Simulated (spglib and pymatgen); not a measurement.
PrCuSn$_{2}$: one structure

Consider the following.

```
CELL_PARAMETERS angstrom
      2.24560    -9.29994     0.00000
      2.24560     9.29994     0.00000
      0.00000     0.00000     4.71245
ATOMIC_POSITIONS crystal
  Pr 0.89548 0.10452 0.75000
  Pr 0.10452 0.89548 0.25000
  Cu 0.67613 0.32387 0.75000
  Cu 0.32387 0.67613 0.25000
  Sn 0.54084 0.45916 0.75000
  Sn 0.45916 0.54084 0.25000
  Sn 0.24931 0.75069 0.75000
  Sn 0.75069 0.24931 0.25000
```

What is the symmetry of this crystal? Give space group, standard cell and sites.

Orthorhombic, point group mmm, Pearson symbol oS16; the primitive cell holds 8 atoms. Sites, in one of the equivalent choices of origin:

Space group Cmcm (No. 63); a = 4.491 Å, b = 18.600 Å, c = 4.712 Å, α = 90.00°, β = 90.00°, γ = 90.00°

```csv
atom,site,symmetry,x,y,z
Pr,4c,m2m,0.0000,0.1045,0.7500
Cu,4c,m2m,0.0000,0.6761,0.2500
Sn,4c,m2m,0.0000,0.5408,0.2500
Sn,4c,m2m,0.0000,0.2493,0.2500
```

The structure is the DFT-relaxed one (GGA, GGA+U or r2SCAN) of Materials Project entry mp-1095168. (spglib and pymatgen; tolerance 0.01 Å.)
